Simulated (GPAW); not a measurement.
GPAW 25.7.0, DFT, PBE, plane waves, PAW datasets of gpaw-data 1.0.1: SrAlGeH, atoms displaced (from the phase in space group 156, mp-980057), 4 atoms. Basis and mesh were picked for this test and aren't claimed converged.

```json
{
 "cell": "4.27, 4.27, 4.97 Å; 90, 90, 120°",
 "distance_to_the_nearest_atom": "1.77 to 2.46 Å",
 "task": "scf",
 "mode.name": "pw",
 "mode.ecut": "500 eV",
 "xc": "PBE",
 "k mesh": "6×6×4",
 "kpts.gamma": "true",
 "occupations.name": "fermi-dirac",
 "occupations.width": "0.02 eV",
 "convergence.density (electrons an electron)": "1e-05",
 "maxiter": "150",
 "parallel.kpt": "2",
 "parallel.band": "1",
 "parallel.domain": "1",
 "parallel.sl_auto": "false",
 "parallel.augment_grids": "true",
 "mixer.backend": "pulay (default)",
 "mixer.method": "separate (default)",
 "mixer.beta": "0.05 (default)",
 "mixer.nmaxold": "5 (default)",
 "mixer.weight": "50 (default)",
 "convergence.eigenstates (eV² an electron)": "4e-08 (default)",
 "convergence.energy (eV an electron)": "0.0005 (default)",
 "k-points after symmetry (base settings)": "76",
 "bands (base settings)": "14",
 "electrons (base settings)": "18",
 "plane waves (base settings)": "2010",
 "coarse grid (base settings)": "24*24*27",
 "symmetry operations (base settings)": "1"
}
```

One run each.

All on 2 ranks. Base settings, kept where nothing else is said: eigensolver.name = dav (default), eigensolver.niter = 2 (default) (eigensolver.blocksize, basis not set). The settings tried:
- eigensolver.niter = 1
- basis = sz(dzp)
- eigensolver.niter = 3
- eigensolver.name = cg, eigensolver.niter = 4
- eigensolver.name = rmm-diis, eigensolver.niter = 3 (default)
- eigensolver.name = rmm-diis, eigensolver.niter = 5
- eigensolver.niter = 4
- eigensolver.name = rmm-diis, eigensolver.blocksize = 1, eigensolver.niter = 3 (default)
- eigensolver.name = rmm-diis, eigensolver.blocksize = 32, eigensolver.niter = 3 (default)
- basis = dzp
- the base settings

Question: Which settings need the fewest SCF iterations, which the most, and do any fail to converge?

Answer: Fewest SCF iterations: eigensolver.niter = 3 (17). Most among those that reach the base run's result: eigensolver.name = rmm-diis, eigensolver.blocksize = 32, eigensolver.niter = 3 (default) (29); eigensolver.name = rmm-diis, eigensolver.niter = 3 (default) (29); eigensolver.name = rmm-diis, eigensolver.blocksize = 1, eigensolver.niter = 3 (default) (29); basis = sz(dzp) (27). All converged.

| setting | SCF iterations | end |
|---|---|---|
| eigensolver.niter = 3 | 17 | converged |
| eigensolver.niter = 1 | 21 | converged |
| the base settings | 22 | converged |
| basis = dzp | 22 | converged |
| eigensolver.name = rmm-diis, eigensolver.niter = 5 | 22 | converged |
| eigensolver.name = cg, eigensolver.niter = 4 | 22 | converged |
| eigensolver.niter = 4 | 23 | converged |
| basis = sz(dzp) | 27 | converged |
| eigensolver.name = rmm-diis, eigensolver.blocksize = 1, eigensolver.niter = 3 (default) | 29 | converged |
| eigensolver.name = rmm-diis, eigensolver.niter = 3 (default) | 29 | converged |
| eigensolver.name = rmm-diis, eigensolver.blocksize = 32, eigensolver.niter = 3 (default) | 29 | converged |

An iteration's cost differs between solvers, so these counts don't give the time.
